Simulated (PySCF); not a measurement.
Computed properties of Si(H)2(OH)(OEt) (C₂H₈O₂Si), SMILES [SiH2](OCC)O

C₂H₈O₂Si, SMILES CCO[SiH2]O. Geometry optimised at r2SCAN-D4/def2-SVP. One conformer was computed; it need not be the lowest. All values are computed for the isolated molecule unless a solvent is named; none is compared with measurement here.

**Structure.** All 33 harmonic modes at r2SCAN-D4/def2-SVP (PySCF) are real, so it is a minimum. With heavy atoms numbered as in [SiH2:1]([OH:2])[O:3][CH2:4][CH3:5], the shortest bond between them is O3–C4 at 1.422 Å and the longest Si1–O2 at 1.664 Å.

**Vibrations.** The strongest infrared lines (harmonic, unscaled, degenerate partners summed) lie at 1139 cm⁻¹ (267 km/mol, O 45 %, C 39 %, H 14 %), 940 cm⁻¹ (223 km/mol, H 87 %), 983 cm⁻¹ (184 km/mol, H 34 %, C 25 %, O 23 %, Si 19 %). The softest mode is at 25 cm⁻¹ and the zero-point energy is 64.0 kcal/mol.

**Electronic structure.** HF/def2-TZVP (PySCF) places the frontier levels at -12.11 and 3.41 eV, a gap of 15.52 eV, and gives a dipole moment of 1.02 D and a mean polarisability of 52.2 bohr³. PBE/def2-TZVP (PySCF) at the same geometry gives -6.67 and -0.32 eV, so its gap is 9.17 eV narrower. An orbital gap is neither the optical nor the fundamental gap.

**Excitations.** TDDFT-B3LYP/def2-SVPD (PySCF) has S1 at 7.06 eV (176 nm, f = 0.024, weak); the most intense of the 10 singlets computed lies at 8.51 eV (f = 0.03). T1 (TDA) is at 6.83 eV. TDDFT-PBE/def2-SVPD (PySCF) puts S1 at 6.24 eV. No vertical singlet excitation falls in the visible range (under 3.1 eV).

**NMR.** GIAO shifts at B3LYP/pcSseg-1 (PySCF) (non-relativistic, atoms alike by connectivity averaged): ¹³C from 22.8 to 66.8 ppm against TMS; ¹H from 1.6 to 4.9 ppm against TMS; ²⁹Si at -31.6 ppm against TMS.

**Solvation.** SMD-ωB97X/6-31G* (PySCF) gives -4.8 kcal/mol in water, -7.1 kcal/mol in ethanol, -3.2 kcal/mol in n-hexane (1 M in both phases, gas-phase geometry); of these solvents ethanol holds the molecule best.
